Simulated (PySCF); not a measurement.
Gas-phase reaction: 4 BH2Cl + B → 3 BH2 + 2 BHCl2

Computed with PySCF and rigid-rotor harmonic-oscillator thermochemistry at 1 bar. † marks an energy on the PBE0/def2-TZVP geometry and frequencies; other levels use their own. CCSD(T) freezes the core. 6-31G* has spherical d functions here. Open shells (unrestricted): B (multiplicity 2), BH2 (multiplicity 2); the rest are closed-shell singlets. Spin-orbit splitting is ignored; it lowers the true energy and changes the entropy of B. B3LYP is the form with VWN-RPA correlation. BH2Cl: computed as isolated molecules; such fragments, hydroxides, amides, oligomers or adducts are transient or little studied in the gas. CCSD(T) isn't extrapolated to the basis-set limit.

B3LYP/6-31G* gives ΔH°(298 K) = 206 kJ.

**Question.** What do PBE0/def2-SVP†, CCSD(T)/def2-TZVPP†, LDA/def2-TZVP† give?

**Answer.** PBE0/def2-SVP†: 167 kJ; CCSD(T)/def2-TZVPP†: 220 kJ; LDA/def2-TZVP†: 198 kJ. For scale, ΔH°(298 K) is 206 kJ at this level, 219 kJ at ωB97M-V/def2-TZVP†, and runs from 136 to 220 kJ over the 20 levels computed († marks an energy on the PBE0/def2-TZVP geometry).
